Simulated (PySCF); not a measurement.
Gas-phase reaction: 3 SnHCl3 ⇌ SnH3Cl + 2 SnCl4

Computed with PySCF (xtb for GFN2) and rigid-rotor harmonic-oscillator thermochemistry at 1 bar. † marks an energy on the PBE0/def2-TZVP geometry and frequencies; other levels use their own. MP2 freezes the core. All species are closed-shell singlets. Sn: scalar-relativistic def2 core potential, no spin-orbit coupling. SnHCl3, SnH3Cl: computed as isolated molecules; such fragments, hydroxides, amides, oligomers or adducts are transient or little studied in the gas. MP2 isn't extrapolated to the basis-set limit; its ΔH°(298 K) is 16.2 kJ in def2-SVP and 19.6 kJ in def2-TZVPP. The harmonic model lacks anharmonicity and excited electronic states, which grow with temperature; levels with a mode under 35 cm⁻¹ are left out. Soft modes under 120 cm⁻¹ make the harmonic entropy rough for SnHCl3, SnCl4.

ΔH° and ΔS° at 298 K: GFN2-xTB 7 kJ, -26 J/K; HF/def2-TZVP† 29 kJ, -25 J/K; MP2/def2-SVP† 16 kJ, -25 J/K.

Task: With the heat capacities included, give log10 K (1 bar) at 600, 1000, 1200, 2000, 2500 K from GFN2-xTB, HF/def2-TZVP†, MP2/def2-SVP†.

Result: 
```
T (K)  GFN2-xTB  HF/def2-TZVP†  MP2/def2-SVP†
-----  --------  -------------  -------------
600        -2.0           -3.8           -2.7
1000       -1.8           -2.8           -2.2
1200       -1.8           -2.6           -2.0
2000       -1.8           -2.1           -1.7
2500       -1.8           -1.9           -1.6
```
